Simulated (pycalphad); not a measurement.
# Phase fractions of Fe-4.72Ti (at.%)

Source of the numbers: pycalphad with the COST 507 light-alloy database (1999); pressure 1 atm. These are 1990s assessments: newer ones move some temperatures and phases. Amounts are mole fractions of atoms. Diffusion is slow at the low end, where real alloys seldom reach equilibrium.

```csv
T (K),LIQUID,BCC_A2,LAVES_C14
1750,1.000,-,-
1670,0.007,0.993,-
1270,-,1.000,-
1190,-,0.978,0.022
1110,-,0.942,0.058
1030,-,0.913,0.087
950,-,0.889,0.111
870,-,0.877,0.123
790,-,0.871,0.129
710,-,0.866,0.134
630,-,0.863,0.137
550,-,0.861,0.139
```

Database names, with the compositions (at.%) that they take in these runs: LAVES_C14: Fe 67-72 Ti 28-33. BCC_A2 is bcc.
